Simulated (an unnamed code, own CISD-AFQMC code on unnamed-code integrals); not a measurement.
H4GeSi, SMILES `[SiH3][GeH]` (lower singlet) (charge 0, multiplicity 1). This singlet lies 0.65 eV below the relaxed triplet at the level frozen-core CCSD(T)/cc-pVTZ // PBE0-D3(BJ)/def2-TZVP (unnamed code).

Cartesian coordinates (Å):
```xyz
6

Si    -0.6005    -0.0808    -0.1119
Ge     1.6897    -0.9358    -0.3072
H     -0.8603     0.3048     1.3072
H     -1.6536    -1.0518    -0.5191
H     -0.7557     1.1417    -0.9545
H      2.1823     0.4871     0.2213
```
Charge 0, spin multiplicity 1.

Frozen-core correlation energies in cc-pVDZ at a geometry from PBE0-D3(BJ)/def2-TZVP, on an HF energy of -2366.54468 Ha (<S^2> = 0.00, restricted and unstable towards unrestricted orbitals). Wave-function levels are from the unnamed code, the walk from an own CISD-AFQMC code on the unnamed code integrals (time step 0.005/Ha, trial state from CCSD amplitudes, largest double 0.08).

```tsv
level	correlation energy (mHa)
MP2	-200.2
CCSD	-246.1
CCSD(T)	-253.0
CCSDT(Q)	-254.3
```

**Question.** What correlation energy does phaseless AFQMC give, and where does it lie among these levels?

**Answer.** -254.0 ± 0.1 mHa (one standard error). AFQMC minus each level: MP2 -53.8 mHa, CCSD -7.8 mHa, CCSD(T) -1.0 mHa, CCSDT(Q) +0.3 mHa.
